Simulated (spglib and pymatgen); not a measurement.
MnAl in Pm-3m

Space group Pm-3m (No. 221); a = b = c = 2.9479 Å, α = β = γ = 90.00°

| atom | site | symmetry | x | y | z |
|---|---|---|---|---|---|
| Mn | 1b | m-3m | 0.5000 | 0.5000 | 0.5000 |
| Al | 1a | m-3m | 0.0000 | 0.0000 | 0.0000 |

**Question.** Describe the stacking of atomic layers parallel to (001) and the surface mesh of an ideal cut.

**Answer.** Surface mesh 2.948 Å × 2.948 Å, angle 90.0°, area 8.69 Å². The stacking repeats (up to a lateral shift) every 2.948 Å. Layers (atoms within 0.1 Å grouped), per mesh:

```
layer  height (Å)  atoms  gap to next (Å)
-----  ----------  -----  ---------------
1            0.00     Mn             1.47
2            1.47     Al             1.47
```

Coordinates from mp-12067 of the Materials Project (computed, not measured). By spglib and pymatgen, symprec 0.01 Å.
